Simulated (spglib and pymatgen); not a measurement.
Co$_{2}$AsHO$_{5}$: a form to analyse

Space group Pnnm (No. 58); a = 8.411 Å, b = 8.673 Å, c = 6.154 Å, α = 90.00°, β = 90.00°, γ = 90.00°

```json
[
 {"atom": "Co", "site": "4e", "symmetry": "..2", "x": "0.0000", "y": "0.0000", "z": "0.2450"},
 {"atom": "Co", "site": "4g", "symmetry": "..m", "x": "0.1362", "y": "0.3731", "z": "0.0000"},
 {"atom": "H", "site": "4g", "symmetry": "..m", "x": "0.2177", "y": "0.0945", "z": "0.0000"},
 {"atom": "As", "site": "4g", "symmetry": "..m", "x": "0.2496", "y": "0.7449", "z": "0.0000"},
 {"atom": "O", "site": "4g", "symmetry": "..m", "x": "0.0732", "y": "0.1441", "z": "0.5000"},
 {"atom": "O", "site": "4g", "symmetry": "..m", "x": "0.1071", "y": "0.1300", "z": "0.0000"},
 {"atom": "O", "site": "4g", "symmetry": "..m", "x": "0.1024", "y": "0.6063", "z": "0.0000"},
 {"atom": "O", "site": "8h", "symmetry": "1", "x": "0.2706", "y": "0.3626", "z": "0.2749"}
]
```

Primitive lattice vectors (Å):
```
8.4111  0.0000  0.0000
0.0000  8.6732  0.0000
0.0000  0.0000  6.1540
```

Compute the reciprocal basis b1, b2, b3 (a_i·b_j = 2π δ_ij).

rows in 1/Å:
```
0.7470  0.0000  0.0000
0.0000  0.7244  0.0000
0.0000  0.0000  1.0210
```

Zone volume 0.5525 Å⁻³.

Reduce the Γ-centred 4×4×6 Monkhorst–Pack mesh by symmetry and time reversal: how many points are left?

36 of 96.

Structure: Materials Project mp-1202958, relaxed with DFT. By spglib and pymatgen, symprec 0.01 Å.
